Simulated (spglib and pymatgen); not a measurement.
The cell below is in an arbitrary setting: basis, origin, orientation and order of atoms are not standard.

```xyz
16
Lattice="7.9534 0.0000 5.6617 -3.9767 6.8878 0.0000 3.9767 -6.8878 5.6617" Properties=species:S:1:pos:R:3 pbc="T T T"
Ga     3.2186    -1.7747     5.0009
Ga     5.6331     2.4072     7.8318
Ga     6.4853     0.9312     5.0009
Ga     1.6564     0.9312     2.1701
Ga     4.9231    -1.7747     7.8318
Ga     2.5086     2.4072     5.0009
Hf     4.0708    -4.0707     6.4164
Hf     2.1459     5.1131     5.0009
Hf     4.0708     0.5213     3.5855
Hf     2.0191    -1.7747     2.1701
Hf     5.0333     3.4460     5.0009
Hf     7.0851    -0.1077     7.8318
Hf     7.0851    -3.4418     7.8318
Hf     4.0708     0.5213     6.4163
Hf     0.0942     2.8171     3.5855
Hf     1.0566    -0.1077     5.0009
```

Problem. Determine the space group and list the independent atoms.

Solution. Hexagonal, point group 6/mmm, Pearson symbol hP16; the primitive cell holds 16 atoms. Sites, in one of the equivalent choices of origin:

Space group P6₃/mcm (No. 193); a = 7.953 Å, b = 7.953 Å, c = 5.662 Å, α = 90.00°, β = 90.00°, γ = 120.00°

```csv
atom,site,symmetry,x,y,z
Hf,4d,3.2,0.3333,0.6667,0.0000
Hf,6g,m2m,0.2420,0.2420,0.7500
Ga,6g,m2m,0.3928,0.3928,0.2500
```

The structure is the DFT-relaxed one (GGA, GGA+U or r2SCAN) of Materials Project entry mp-22337. By spglib and pymatgen, symprec 0.01 Å.
